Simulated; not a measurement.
A self-consistent single point of KNaCl2 (R-3m, 4 atoms in the cell) with the unnamed code.

Method of the run: PBE0, default PAW files made with PBE (plane waves; the unnamed code).

```
KNaCl2
1.0
    2.12596     1.22742     7.08153
   -2.12596     1.22742     7.08153
    0.00000    -2.45485     7.08153
K Na Cl
1 1 2
Cartesian
  0.00000   0.00000  10.62229
  0.00000   0.00000   0.00000
  0.00000   0.00000  15.73090
  0.00000   0.00000   5.51369
```

Reference input (self-consistent single point, DFT, HSE06, plane waves, default PAW files made with PBE): basis.ecutwfc = 420 eV; kpoints.mp_grid.grid = 4 4 4; hamiltonian.xc = hse06; hamiltonian.pseudopotentials = {kind: paw} (the program's default PAW files); scf.occupations.method = fixed. This run's input differs from it in these lines:

Input for the unnamed code:
```diff
@@ -16,3 +16,3 @@
 hamiltonian:
-  xc: hse06
+  xc: pbe0
   pseudopotentials: { kind: paw }
```

The program printed (abridged):

```
   [... inner SCF lines left out ...]
SCF 1 stopped early in 2 iterations: F = -5190.703610 eV  dr2 = 5.32e-5
Functional: x = 0.75 pbe(κ = 0.804, μ = 0.2195149727645171) + 0.25 exact, c = pbe(β = 0.06672455060314922)
Exchange kernel: α = 0.2500, full range, Wigner–Seitz truncation, v(0) = 12258.6296 eV·Å³, q-mesh 4×4×4, nearest image of the exchange supercell L = 17.01 Å, …
SCF 2 stopped early in 6 iterations: F = -5194.109917 eV  dr2 = 3.61e-7
hybrid outer 1: dexx = +5.537e-3 eV, tail = 1.25e-5 eV
Exchange kernel: α = 0.2500, full range, Wigner–Seitz truncation, v(0) = 12258.6296 eV·Å³, q-mesh 4×4×4, nearest image of the exchange supercell L = 17.01 Å, …
SCF 3 converged in 4 iterations: F = -5194.109896 eV  dr2 = 3.21e-10
hybrid outer 2: dexx = +1.882e-7 eV, tail = 7.06e-9 eV, Δε = 3.00e-3 eV (about 8.34e-5 eV left of the loop's levels), ΔF = 4.62e-4 eV/Å (tail 1.75e-4)
hybrid SCF converged: 2 outer / 10 inner (+2 warm-up), last move |dexx| = 1.88e-7 eV, tail = 7.06e-9 eV
Stability not checked (fock_operator)
Free energy (F): -5194.109896 eV
Frozen-core exchange: fock
Internal energy: -5194.109896 eV  (E = F + TS)
E sigma→0 (E₀):  -5194.109896 eV
Fermi energy:    -0.620178 eV
--- Forces (eV/Å), atoms counted from 1 ---
  atom   1  K     -0.00000000    -0.00000000     0.00000000
  atom   2  Na     0.00000000     0.00000000     0.00000000
  atom   3  Cl     0.00000000    -0.00000000     0.05400700
  atom   4  Cl     0.00000000     0.00000000    -0.05400700
--- Stress (GPa, compression-positive) ---
       -0.506745       0.000000       0.000000
        0.000000      -0.506745       0.000000
        0.000000       0.000000      -0.693345
  P = ⅓ Tr σ = -0.5689 GPa (-5.689 kbar)
  The stress holds the Pulay correction. Without it, at fixed plane waves, as pw.x and ABINIT print it: P = -0.5723 GPa
```

The run converged, with 12 iterations in all over 3 SCF loops. Against the reference run the pressure hardly changes (-0.53 to -0.57 GPa), the largest force stays at 0.054 eV/Å and the gap on the mesh goes from 6.251 to 6.984 eV.

The starting cell comes from a database of computed structures (which also holds hypothetical and non-ambient phases and stackings), without a prior relaxation at this level. Its lattice was rescaled by a random factor within 2.5 % of one. The unnamed code's pressure includes its estimate of the finite-basis (Pulay) stress.

Cost on one core of a shared machine: roughly 40 s.
